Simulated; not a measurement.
# Hf2NCl2 MXene monolayer in a perpendicular field, part 2 of 2

Aim: how the Hf2NCl2 MXene monolayer screens a field along its normal, and what the field does to its bands. A positive field points along +c.

Plane-wave DFT, PBE-D3(BJ), built-in PAW.

So far. Step 2 (Relaxing the slab): The lattice constant a goes from 3.217 to 3.374 Å.

### 3. Atoms held, field 0

A sawtooth potential applies the field, turning back in the middle of the vacuum. With the dipole correction the typed value is the field outside the slab. The induced dipole is small, so the SCF threshold is tight.

The cell differs from the one that the last finished run ended in (c 43.363 → 23.760 Å).

input.yaml reads:

```yaml
crystal:
  lattice:
    - [3.3744907136, 0.0, 0.0]
    - [-1.6872453568, 2.9223946828, 0.0]
    - [0.0, 0.0, 23.7603843177]
  atoms:
    - { symbol: Cl, position: [0.3333333333, 0.6666666667, 0.378781752] }
    - { symbol: Hf, position: [0.6666666667, 0.3333333333, 0.4532647495] }
    - { symbol: "N", position: [0.0, 0.0, 0.5] }
    - { symbol: Hf, position: [0.3333333333, 0.6666666667, 0.5467352505] }
    - { symbol: Cl, position: [0.6666666667, 0.3333333333, 0.621218248] }
kpoints:
  mp_grid: { grid: [18, 18, 1] }
  band_path:
    path: [[0, 0, 0], [0.5, 0, 0], [0.33333333, 0.33333333, 0], [0, 0, 0]]
    npoints: 16
hamiltonian:
  xc: pbe
  dispersion: d3bj
scf:
  occupations: { method: fermi_dirac, width: 0.02585 }
  convergence: { dr2_threshold: 1.0e-10 }
efield:
  axis: 3
  dipole_correction: true
  ramp_position: 0.97
  ramp_width: 0.06
  amplitude: 0
output:
  dos: { projected: true, e_range: [-6, 5] }
  write_potential: true
  write_density: true
  volumetric_format: npy
  elf: true
```

Run with:

```bash
dft run input.yaml --threads 2 --pin off --max-ram 3072MiB --backend cpu --events-out ev --progress --plain --runs-dir out
```

Numbers of over 12 decimals in the logs are rounded to 6 here.

Output:

```text
[...]
Crystal: 5 atoms, lattice volume = 234.315 Å³
Basis set: ecut = 420 eV, 4591 PW (Γ)
Bands: 43, of which v1, the nominal top of the filled ones, is band 36 counted from 1 (35 counted from 0)
Symmetry: 6 space group operations
k-points: 37 of 324 (time reversal used)
[...]
SCF iter   1: F=—  HF=-33994.834837 eV  |F-HF|=—  |Δ(HF+E_count)|=         —  Δρ=2.26e-3  dr2=3.16e-2  ethr=1.77e-3  p=0.000 e·Å  D=4.73e-14 V/Å  ΔV_dip=-0.00 eV  dr2_dipole=5.68e-8  V_vac-E_F(+/−)=3.99/3.99 eV  ⟨swp⟩=8.5  Hψ=7243  notcnv=0  defer=4
efield: sawtooth ramp at fractional position 0.9700 (set: `efield.ramp_position`, or a place that a band, a saddle search or an elastic batch's reference lends), width 0.0600; the density the first Hamiltonian is built on has a dipole p = 0.000 e·Å; the dipole correction subtracts the counter field D = 4.73e-14 V/Å, which shifts the + side's vacuum level by -0.00 eV against the − side's; the planar-averaged density in the ramp window peaks in size at 6.8e-6 e/Å³
[...]
SCF iter   2: F=—  HF=-33994.839463 eV  |F-HF|=—  |Δ(HF+E_count)|=   4.63e-3  Δρ=1.83e-3  dr2=1.27e-2  ethr=4.45e-5  p=0.000 e·Å  D=4.77e-5 V/Å  ΔV_dip=-0.00 eV  dr2_dipole=8.81e-8  V_vac-E_F(+/−)=3.34/3.34 eV  ⟨swp⟩=3.6  Hψ=3729  notcnv=0  defer=78
[...]
SCF iter  10: F=-33994.835654 eV  HF=-33994.835654 eV  |F-HF|=5.82e-11  |Δ(HF+E_count)|=  2.76e-10  Δρ=5.83e-8  dr2=7.41e-12  ethr=1.00e-12  p=-0.000 e·Å  D=-7.34e-10 V/Å  ΔV_dip=0.00 eV  dr2_dipole=9.45e-16  V_vac-E_F(+/−)=3.42/3.42 eV  ⟨swp⟩=11.6  Hψ=5555  notcnv=0
SCF 1 converged in 10 iterations: F = -33994.835654 eV  dr2 = 7.41e-12
[...]
NSCF: frozen V_eff on 49 k-points
efield: sawtooth ramp at fractional position 0.9700 (kept from the solve that this one continues, or follows in the run), width 0.0600; the density the first Hamiltonian is built on has a dipole p = -0.000 e·Å; the dipole correction subtracts the counter field D = -7.34e-10 V/Å, which shifts the + side's vacuum level by +0.00 eV against the − side's; the planar-averaged density in the ramp window peaks in size at 4.2e-7 e/Å³
WARN: The output density's exchange-correlation potential varies sharply where the density is thin. Do not read a vacuum level from v_tot or v_xc, or from such a field of the output density. On a cell that repeats whose density bears no net charge and no dipole along the vacuum's axis use v_es (v_loc + v_h of the components); under efield.dipole_correction with no amplitude use v_es + v_field, which holds any externa [...]
SCF converged after 10 iterations
Free energy (F): -33994.835654 eV
[...]
Internal energy: -33994.831463 eV  (E = F + TS)
E sigma→0 (E₀):  -33994.833558 eV
Entropy (-TS):   -0.004191 eV (-0.838 meV/atom)
Fermi energy:    3.498500 eV
Dipole field:    D = 0.000000 V/Å  (p = 0.000000 e·Å, saw-weighted, corrected)
Work function:   Φ+ = 3.4230 eV   Φ− = 3.4230 eV
Levels:          The Fermi level and band energies are counted from a zero that moves with the ramp; work functions are not
[...]
--- Band table (eV; the first three rows and the last of 37) ---
  k-point 0: bands = [... 32 lower, -0.7463, -0.7463, 2.8136, 2.8136, 4.0448, 4.3015, 4.4261, 5.7520, ... 3 higher]
  k-point 1: bands = [... 32 lower, -0.9190, -0.7937, 2.6739, 2.8857, 4.0468, 4.4608, 4.5314, 5.6515, ... 3 higher]
  k-point 2: bands = [... 32 lower, -1.3647, -0.9169, 2.3553, 3.0914, 4.0339, 4.6429, 4.8454, 5.6825, ... 3 higher]
  k-point 36: bands = [... 32 lower, -2.4361, -1.8925, 3.2963, 3.2963, 3.4778, 5.9341, 6.7150, 6.7150, ... 3 higher]
```

It took 15 s on 2 threads of Intel Xeon Platinum 8559C (Emerald Rapids), shared host; peak memory 0.75 GiB.

The column dr2 measures how far the density is from self-consistency, as an energy; F and HF (Harris–Foulkes) agree once it is small.

Numbers from this step:

| Item | Value |
| --- | --- |
| energy at zero smearing | -33994.8336 eV |
| work function, upper face | 3.423 eV |
| dipole along the normal | 4.85e-8 e·Å |

Running mean over a fixed 2.5 Å (it still follows the layers) of the planar mean; the ramp of the sawtooth is left out. The electron's electrostatic potential energy less the Fermi level by z:

| z (Å) | electron's electrostatic potential energy less the Fermi level (eV) |
| --- | --- |
| 3 | 3.42 |
| 4 | 3.42 |
| 5 | 3.42 |
| 6 | 3.41 |
| 7 | 2.99 |
| 8 | -1.04 |
| 9 | -5.14 |
| 10 | -9.66 |
| 11 | -10.8 |
| 12 | -11.9 |
| 13 | -10.4 |
| 14 | -9.08 |
| 15 | -4.00 |
| 16 | 0.167 |
| 17 | 3.23 |
| 18 | 3.42 |
| 19 | 3.42 |
| 20 | 3.42 |

The density of states has structure finer than the step of the table below, so its rows give means over 0.2 eV, whole bins alone (the curve runs from -6 to 1.99 eV). Peaks (eV: height): -5.53: 11.7, -5.39: 24.7, 1.80: 6.13.

The density of states by energy, zero at the Fermi level; means over each step:

| energy (eV) | density of states (states/eV a cell) |
| --- | --- |
| -5.8 | 6.24 |
| -5.6 | 7.23 |
| -5.4 | 11.6 |
| -5.2 | 5.04 |
| -5.0 | 4.45 |
| -4.8 | 2.34 |
| -4.6 | 0.857 |
| -4.4 | 0.669 |
| -4.2 | 0.114 |
| -4.0 | 0 |
| -3.8 | 0 |
| -3.6 | 0 |
| -3.4 | 0 |
| -3.2 | 0 |
| -3.0 | 0.116 |
| -2.8 | 0.793 |
| -2.6 | 0.864 |
| -2.4 | 0.945 |
| -2.2 | 1.04 |
| -2.0 | 1.20 |
| -1.8 | 1.64 |
| -1.6 | 1.12 |
| -1.4 | 0.782 |
| -1.2 | 0.575 |
| -1.0 | 0.460 |
| -0.8 | 0.307 |
| -0.6 | 0.782 |
| -0.4 | 2.07 |
| -0.2 | 1.53 |
| 0.0 | 1.13 |
| 0.2 | 0.997 |
| 0.4 | 1.00 |
| 0.6 | 2.09 |
| 0.8 | 1.33 |
| 1.0 | 1.58 |
| 1.2 | 2.01 |
| 1.4 | 2.63 |
| 1.6 | 2.51 |
| 1.8 | 5.08 |

Projected DOS per atom over height of the atomic layer and energy from the Fermi level. Layers: Cl Hf N Hf Cl from below.

Ten even steps from '_' (0.00 states/eV) to '@' (3.30 states/eV), each cell a mean:
```
__++..++__
__::__::__
__..__..__
__..__..__
__..__..__
__..__..__
__::__::__
__________
__________
__..__..__
__..__..__
__..__..__
__..__..__
__________
__________
__________
__________
__________
::______::
==__::__==
##::@@::##
==..++..==
```
Columns: height of the atomic layer (Å) from 9 to 14.8 (not evenly spaced); rows upwards: energy from the Fermi level (eV) from -5.96 to 1.96.

Electronic bands along the path, in eV, zero at the Fermi level:

| point | band 32 | band 33 | band 34 | band 35 | band 36 | band 37 | band 38 | band 39 |
| --- | --- | --- | --- | --- | --- | --- | --- | --- |
| Γ | -4.79 | -4.24 | -4.24 | -0.68 | -0.68 | 0.55 | 0.80 | 0.93 |
| halfway | -5.20 | -5.14 | -4.77 | -2.11 | 0.45 | 0.53 | 1.64 | 1.95 |
| M | -5.40 | -5.36 | -4.90 | -2.96 | 1.51 | 2.07 | 2.29 | 2.54 |
| halfway | -5.77 | -5.69 | -5.37 | -2.01 | 0.99 | 1.09 | 2.22 | 3.25 |
| K | -5.93 | -5.93 | -5.39 | -0.20 | -0.20 | -0.02 | 2.44 | 3.22 |
| halfway | -5.43 | -5.40 | -5.20 | -1.73 | -0.56 | 1.69 | 1.81 | 2.02 |
| Γ | -4.79 | -4.24 | -4.24 | -0.68 | -0.68 | 0.55 | 0.80 | 0.93 |

Valence density in the ca plane at fractional y = 0.333, with atoms of Hf and Cl within 0.2 Å of it. It is the smooth field of the valence electrons, not physical close to the nuclei.

Values in e/Å³, 5 rows by 16 columns, each cell a mean:
```
 0  0  0  0  0  0  0  0  3  4  0  0  1  1  0  0
 0  0  0  0  0  0  0  0 10 15  0  0  1  1  0  0
 0  0  0  0  0  0  0  0  3  4  0  0  1  1  0  0
 0  0  0  0  0  0  0  0  0  0  0  1  0  0  0  0
 0  0  0  0  0  0  0  0  0  0  0  0  0  0  0  0
```
Columns run along c (16.0 Å, from fractional 0.08 to 0.75 of the cell), rows up along a (3.4 Å). Atoms in or near the plane, at fractional coordinates: Hf at (0.45, 0.67), Cl at (0.62, 0.67).

Electrostatic potential energy in the ca plane at fractional y = 0.333, with atoms of Hf and Cl within 0.2 Å of it. With pseudopotentials it is smooth inside the atoms' cores, unlike the true potential.

Ten even steps from '0' (-38 eV) to '9' (7 eV), each cell a mean:
```
99999999999999999875335788888876579999999999
99999999999999999862001588888730027999999999
99999999999999999840010378998710006999999999
99999999999999999851000478998720016999999999
99999999999999999874113688888863258999999999
99999999999999998887667888777888889999999999
99999999999999988888888887656889999999999999
99999999999999987888888887656789999999999999
99999999999999988888778887767889999999999999
```
Columns run along c (16.0 Å, from fractional 0.14 to 0.81 of the cell; values clipped at the 3rd and 97th percentile), rows up along a (3.4 Å). Atoms in or near the plane, at fractional coordinates: Hf at (0.45, 0.67), Cl at (0.62, 0.67).

ELF in the ca plane at fractional y = 0.333, with atoms of Hf and Cl within 0.2 Å of it. It is the smooth field of the valence electrons, not physical close to the nuclei.

Values, 5 rows by 16 columns, each cell a mean:
```
0.00 0.00 0.00 0.00 0.05 0.27 0.22 0.57 0.30 0.24 0.35 0.82 0.78 0.24 0.01 0.00
0.00 0.00 0.00 0.00 0.01 0.04 0.22 0.81 0.50 0.31 0.52 0.58 0.85 0.35 0.02 0.00
0.00 0.00 0.00 0.00 0.05 0.26 0.23 0.60 0.31 0.24 0.36 0.82 0.79 0.24 0.01 0.00
0.00 0.00 0.00 0.01 0.26 0.70 0.54 0.16 0.39 0.21 0.17 0.36 0.25 0.03 0.00 0.00
0.00 0.00 0.00 0.01 0.26 0.72 0.55 0.15 0.41 0.21 0.16 0.33 0.22 0.03 0.00 0.00
```
Columns run along c (16.0 Å, from fractional 0.14 to 0.81 of the cell), rows up along a (3.4 Å). Atoms in or near the plane, at fractional coordinates: Hf at (0.45, 0.67), Cl at (0.62, 0.67).

The work function of the upper face is 3.42 eV.

### 4. Single point, field 0.1 V/Å

input.yaml, as its differences from that of step 3:

```diff
@@ -27,5 +27,4 @@
   ramp_width: 0.06
-  amplitude: 0
+  amplitude: 0.1
 output:
-  dos: { projected: true, e_range: [-6, 5] }
   write_potential: true
@@ -33,2 +32 @@
   volumetric_format: npy
-  elf: true
```

Output:

```text
[...]
Crystal: 5 atoms, lattice volume = 234.315 Å³
Basis set: ecut = 420 eV, 4591 PW (Γ)
Bands: 43, of which v1, the nominal top of the filled ones, is band 36 counted from 1 (35 counted from 0)
Symmetry: 6 space group operations
k-points: 37 of 324 (time reversal used)
[...]
k-point 0: bands = [... 32 lower, -0.7458, -0.7458, 2.8133, 2.8133, 4.0442, 4.3013, 4.4242, 5.7516, ... 3 higher]
  k-point 1: bands = [... 32 lower, -0.9183, -0.7931, 2.6735, 2.8853, 4.0462, 4.4601, 4.5298, 5.6481, ... 3 higher]
  k-point 2: bands = [... 32 lower, -1.3626, -0.9162, 2.3550, 3.0911, 4.0333, 4.6414, 4.8446, 5.6795, ... 3 higher]
  k-point 36: bands = [... 32 lower, -2.4278, -1.8928, 3.2929, 3.2991, 3.4774, 5.9337, 6.7146, 6.7146, ... 3 higher]
[key lines of the parts left out:]
SCF converged after 13 iterations
Free energy (F): -33994.837579 eV
Fermi energy:    3.498110 eV
Dipole field:    D = 0.029743 V/Å  (p = 0.038514 e·Å, saw-weighted, corrected)
```

Elapsed: 17 s, on 2 threads; peak memory 0.72 GiB; 33 s of CPU time.

The dipole is 0.0385 e·Å.

### 5. Atoms held, field -0.1 V/Å

input.yaml, as its differences from that of step 4:

```diff
@@ -27,3 +27,3 @@
   ramp_width: 0.06
-  amplitude: 0.1
+  amplitude: -0.1
 output:
```

Output:

```text
[...]
Crystal: 5 atoms, lattice volume = 234.315 Å³
Basis set: ecut = 420 eV, 4591 PW (Γ)
Bands: 43, of which v1, the nominal top of the filled ones, is band 36 counted from 1 (35 counted from 0)
Symmetry: 6 space group operations
k-points: 37 of 324 (time reversal used)
[...]
k-point 0: bands = [... 32 lower, -0.7458, -0.7458, 2.8133, 2.8133, 4.0442, 4.3013, 4.4242, 5.7516, ... 3 higher]
  k-point 1: bands = [... 32 lower, -0.9183, -0.7931, 2.6735, 2.8853, 4.0462, 4.4601, 4.5298, 5.6481, ... 3 higher]
  k-point 2: bands = [... 32 lower, -1.3626, -0.9162, 2.3550, 3.0911, 4.0333, 4.6414, 4.8446, 5.6795, ... 3 higher]
  k-point 36: bands = [... 32 lower, -2.4278, -1.8928, 3.2929, 3.2991, 3.4774, 5.9337, 6.7146, 6.7146, ... 3 higher]
[key lines of the parts left out:]
SCF converged after 13 iterations
Free energy (F): -33994.837579 eV
Fermi energy:    3.498110 eV
Dipole field:    D = -0.029742 V/Å  (p = -0.038514 e·Å, saw-weighted, corrected)
```

It took 17 s on 2 threads; peak memory 0.73 GiB.

The dipole is -0.0385 e·Å.

### 6. Response, atoms held

This step: plane-wave DFT, PBE-D3(BJ), built-in PAW; response to a field along the normal, atoms held.

The dipoles give the slope, and the difference of two potentials shows where the field is screened.

Numbers from this step:

| Quantity | Value |
| --- | --- |
| equivalent conductor thickness p/(ε₀AE) | 7.067 Å |
| distance between the outer atoms | 5.760 Å |

Table of dipole of the cell by applied field:

| applied field (V/Å) | dipole of the cell (e·Å) |
| --- | --- |
| -0.1000 | -0.0385 |
| 0.0000 | 4.9e-8 |
| 0.1000 | 0.0385 |

Local field over the applied field, running mean. From the potentials at -0.1 and 0.1 V/Å; running mean over 2.5 Å. Local field over applied field against z:

z (Å), local field over applied field and a bar:
```
     4.01      1.000 ##############################
     4.46      1.000 ##############################
     4.90      0.999 ##############################
     5.35      0.996 ##############################
     5.64      0.992 ##############################
     6.09      0.979 #############################
     6.53      0.945 ############################
     6.98      0.872 ##########################
     7.43      0.750 ######################
     7.87      0.601 ##################
     8.32      0.449 #############
     8.76      0.315 #########
     9.06      0.245 #######
     9.50      0.167 ####
     9.95      0.121 ###
    10.40      0.094 ##
    10.84      0.072 ##
    11.29      0.045 #
    11.73      0.020 
    12.03      0.020 
    12.47      0.045 #
    12.92      0.072 ##
    13.37      0.094 ##
    13.81      0.121 ###
    14.26      0.167 ####
    14.70      0.245 #######
    15.00      0.315 #########
    15.44      0.449 #############
    15.89      0.601 ##################
    16.34      0.750 ######################
    16.78      0.872 ##########################
    17.23      0.945 ############################
    17.67      0.979 #############################
    18.12      0.992 ##############################
    18.41      0.996 ##############################
    18.86      0.999 ##############################
    19.31      1.000 ##############################
    19.75      1.000 ##############################
```

The induced electron density oscillates, so the rows of the table below give means over windows of 1 Å about each position, cut where the curve ends. Its maxima inside the range that stand out by 2 % of the span (Å: e/Å³ per V/Å): 8.2: 0.00376, 10.7: 0.00145, 14.0: 0.00101. Its minima: 9.8: -0.00101, 13.1: -0.00145, 15.6: -0.00376.

Electrons, planar mean, per unit field. Induced electron density against z; means over each step:

z (Å), induced electron density (e/Å³ per V/Å) and a bar from the least value:
```
        5    0.00001 ##############
        6    0.00009 ##############
        7    0.00080 ##################
        8    0.00306 ##############################
        9    0.00099 ###################
       10   -0.00023 #############
       11    0.00085 ##################
       12   -0.00008 ##############
       13   -0.00097 #########
       14    0.00044 ################
       15   -0.00177 #####
       16   -0.00265 
       17   -0.00049 ###########
       18   -0.00005 ##############
       19    0.00000 ##############
```

By hand: between -0.1 and 0.1 V/Å the dipole changes by 0.07703 e·Å, a slope of 0.3851 e·Å²/V. A perfect conductor of thickness t has p = ε₀AEt, so t = 180.95 × 0.3851 / 9.862 = 7.07 Å (e/ε₀ = 180.95 V·Å, A in Å²).

The induced dipole is that of a conductor 7.07 Å thick.

### 7. Outcome

| Item | Value |
| --- | --- |
| gap without field | none |
| work function, upper face | 3.42 eV |
| equivalent conductor thickness, atoms held | 7.07 Å |

The induced dipole equals that of a perfect conductor 7.07 Å thick, while the outer atoms lie 5.76 Å apart. There is no gap over 0.03 eV, with or without the field. The first relaxation ran with spin and lost its moment, and the later runs have none; other magnetic states were not tried. Spin-orbit coupling is left out, which matters for the bands of elements this heavy. The MXene's terminations sit over the metal atoms of its far layer; the site over carbon or nitrogen, which some compounds prefer, was not run.

[Logs are printed without paths, hosts, clocks, repeated set-up lines and the standing remarks that a program may print on its own settings, such as how far it seeks lower states.]

[Hosts, paths, dates, database ids (printed as entryN), source tags and the programs' standing remarks are cut or masked in the printed files.]

[Maps of the electrostatic potential energy from the program leave out the sawtooth potential of an applied field or a dipole correction, so their vacuum need not be flat; planar profiles and work functions include it.]

[The density of states shown here was stored with 400 of the rows of the run's finer table, so its peaks can read low, often by over a quarter, or be missed, and its means over a window can be off by a tenth or more.]
